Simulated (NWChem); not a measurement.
A series in which one site is exchanged, each optimised at PBE0/def2-SVP with NWChem, gas phase unless a solvent is named. All stand in one matching conformer (torsions within 35°), which need not be the lowest. This build's default masses of Se (78.918 u) and Br (79.917 u) are each other's, which moves their modes by up to 0.6 %.

A: C1=C(Br)[C@@H](C1)F (C$_{4}$H$_{4}$BrF; site = Br)
B: [C@@H]1(F)CC=C1 (C₄H₅F; site = H)
C: FC1=CC[C@H]1F (C₄H₄F₂; site = F)
D: C1C[C@H](C=1Cl)F (C4H4ClF; site = Cl)

Values for A:

| Property | Result |
|---|---|
| dipole (D), PBE0/def2-SVP | 2.19 |
| vertical ionisation energy, ΔSCF, PBE/def2-SVP (eV) | 9.16 |
| lowest singlet excitation, B3LYP/def2-SVPD, TDA (eV) | 5.95 |

Question: How do these values change for the other members?

Answer: 
```
change from A                                             B      C      D
----------------------------------------------------  -----  -----  -----
dipole (D), PBE0/def2-SVP                             -0.42  -0.11  -0.02
vertical ionisation energy, ΔSCF, PBE/def2-SVP (eV)   +0.70  +0.53  +0.18
lowest singlet excitation, B3LYP/def2-SVPD, TDA (eV)  +1.06  +0.98  +0.57
```
